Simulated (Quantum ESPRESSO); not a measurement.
## Convergence series on RbBr (Fm-3m, 2 atoms in the cell)

```xyz
2
Lattice="0.0000 3.4646 3.4646 3.4646 0.0000 3.4646 3.4646 3.4646 0.0000" Properties=species:S:1:pos:R:3 pbc="T T T"
Rb     0.0000     0.0000     0.0000
Br     3.4646     3.4646     3.4646
```

Level of theory: LDA (PZ), GBRV 1.5 ultrasoft (LDA) pseudopotentials (plane waves; Quantum ESPRESSO).

The starting cell comes from a database of computed structures (which also holds hypothetical and non-ambient phases and stackings), without a prior relaxation at this level. Its lattice was rescaled by a random factor within 2.5 % of one.

Held fixed: ecutwfc = 40 Ry; ecutrho = 200 Ry; occupations = fixed; potentials = {Rb: rb_lda_v1.uspp.F.UPF, Br: br_lda_v1.4.uspp.F.UPF}; K_POINTS = automatic 4 4 4 0 0 0; nbnd = 10; mixing_beta = 0.7.

ΔF is the free energy per atom less that of the last row (7.3e-14 Ry).

| conv_thr | ΔF (meV/atom) | pressure (GPa) | gap on the mesh (eV) | iterations |
|---|---|---|---|---|
| 0.0073 Ry | 0.83 | -0.61 | 3.931 | 3 |
| 0.00073 Ry | 0.83 | -0.61 | 3.931 | 3 |
| 7.3e-05 Ry | 0.02 | -1.69 | 3.866 | 4 |
| 7.3e-06 Ry | 0.00 | -1.64 | 3.871 | 5 |
| 7.3e-07 Ry | 0.00 | -1.64 | 3.871 | 5 |
| 7.3e-08 Ry | 0.00 | -1.60 | 3.873 | 6 |
| 7.3e-10 Ry | 0.00 | -1.61 | 3.872 | 7 |
| 1e-10 Ry | 0.00 | -1.61 | 3.872 | 8 |
| 7.3e-12 Ry | 0.00 | -1.61 | 3.872 | 9 |
| 7.3e-14 Ry | 0.00 | -1.61 | 3.872 | 10 |

Energy within 0.5 meV/atom of the last row: from conv_thr = 7.3e-05 Ry on; the one before it is off by 0.83 meV/atom.

Gap on the mesh within 0.05 eV of the last row: from conv_thr = 7.3e-05 Ry on; the one before it is off by 0.058 eV. The value it settles on is 3.87 eV at this level of theory and with the other settings as held.

The gap is read on the k-point mesh of the run and can differ from the gap over the whole zone at this level.
